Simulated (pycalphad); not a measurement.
All values are pycalphad results on the COST 507 light-alloy database (1999) (1 atm), not direct measurements. The data set is of 1999 and partly superseded. Amounts are mole fractions of atoms.

Give the equilibrium state of Al-12.1Li-13.6Mg (at.%) at 825 K.

liquid, fraction 0.856, with 12.7 Li, 15.1 Mg at.%; fcc, fraction 0.144, with 8.8 Li, 4.4 Mg at.%.

Give the equilibrium state of Al-12.1Li-13.6Mg (at.%) at 675 K.

fcc, fraction 0.752, with 6.3 Li, 13.4 Mg at.%; ALLI, fraction 0.158, with 46.8 Li, 0.30 Mg at.%; ALMG_BETA, fraction 0.090, with no Li, 38.9 Mg at.%.

Database names, with the compositions (at.%) that they take in these runs: ALLI: Al 52 Li 47; ALMG_BETA: Al 61 Mg 39. An entry "none" or "no" means that the model of the phase leaves that element out.
